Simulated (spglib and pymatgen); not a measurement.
Simulated powder pattern, Fe Kα, λ = 1.93735 Å (kinematic, ideal powder, no thermal factors, no anomalous dispersion; the 14 strongest lines at most, above 1 %, up to 2θ = 90°):

| 2θ (°) | I/Imax (%) |
|---|---|
| 16.91 | 100 |
| 41.11 | 13 |
| 42.05 | 10 |
| 44.75 | 43 |
| 48.99 | 4.3 |
| 52.34 | 3.3 |
| 54.51 | 45 |
| 61.10 | 4.1 |
| 68.63 | 16 |
| 72.04 | 4.9 |
| 74.92 | 14 |
| 77.47 | 11 |
| 86.46 | 3.7 |
| 89.22 | 1.6 |

Task: Which structure gives this pattern?
A. HgS, F-43m (No. 216), a = b = c = 5.9393 Å, α = β = γ = 90.00°
B. TaS2, R3m, hexagonal axes (No. 160), a = b = 3.3376 Å, c = 18.9852 Å, α = β = 90.00°, γ = 120.00°
C. TiS2, C2/m (No. 12), a = 5.9357 Å, b = 3.4270 Å, c = 11.2459 Å, α = γ = 90.00°, β = 95.54°
D. MoS2, P6₃/mmc (No. 194), a = b = 3.1854 Å, c = 13.1784 Å, α = β = 90.00°, γ = 120.00°

Result: D, MoS2, P6₃/mmc (No. 194), a = b = 3.1854 Å, c = 13.1784 Å, α = β = 90.00°, γ = 120.00°

Other candidates: TiS2, DFT-relaxed, Materials Project mp-1062030; TaS2, DFT-relaxed, Materials Project mp-10014; HgS, DFT-relaxed, Materials Project mp-1123.

Coordinates from mp-1018809 of the Materials Project (computed, not measured). Worked out with spglib and pymatgen to 0.01 Å.
